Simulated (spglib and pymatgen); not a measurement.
# PmN: a form to analyse

PmN: cubic, a = 5.0981 Å, b = 5.0981 Å, c = 5.0981 Å, α = 90.00°, β = 90.00°, γ = 90.00°.

Question: Give the spacings of the planes (-2 3 1) and (2 2 -1) and the angle between them.

Answer: d(-2 3 1) = 1.363 Å, d(2 2 -1) = 1.699 Å, angle between normals 84.9°; both lie in the zone [-1 0 -2].

Question: Give the spacings of the planes (-2 1 1) and (021) and the angle between them.

Answer: d(-2 1 1) = 2.081 Å, d(021) = 2.280 Å, angle between normals 56.8°; both lie in the zone [-1 2 -4].

Question: Give the spacings of the planes (221) and (-1 3 1) and the angle between them.

Answer: d(221) = 1.699 Å, d(-1 3 1) = 1.537 Å, angle between normals 59.8°; both lie in the zone [-1 -3 8].

Coordinates from mp-1018160 of the Materials Project (computed, not measured). Analysis: spglib and pymatgen, 0.01 Å.
